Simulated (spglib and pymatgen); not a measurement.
# Ba3Nb2CdO9: one structure

Ba3Nb2CdO9: trigonal, a = 5.9763 Å, b = 5.9763 Å, c = 7.3793 Å, α = 90.00°, β = 90.00°, γ = 120.00°.

Give the spacings of the planes (-1 3 -2) and (312) and the angle between them.

d(-1 3 -2) = 1.728 Å, d(312) = 1.338 Å, angle between normals 79.9°; both lie in the zone [4 -2 -5].

Compute d for (-2 3 1) and (-1 3 0) and their interplanar angle.

d(-2 3 1) = 1.891 Å, d(-1 3 0) = 1.956 Å, angle between normals 26.2°; both lie in the zone [-3 -1 -3].

Compute d for (-1 2 0) and (323) and their interplanar angle.

d(-1 2 0) = 2.988 Å, d(323) = 1.069 Å, angle between normals 69.0°; both lie in the zone [6 3 -8].

Coordinates from mp-1214502 of the Materials Project (computed, not measured). Analysis: spglib and pymatgen, 0.01 Å.
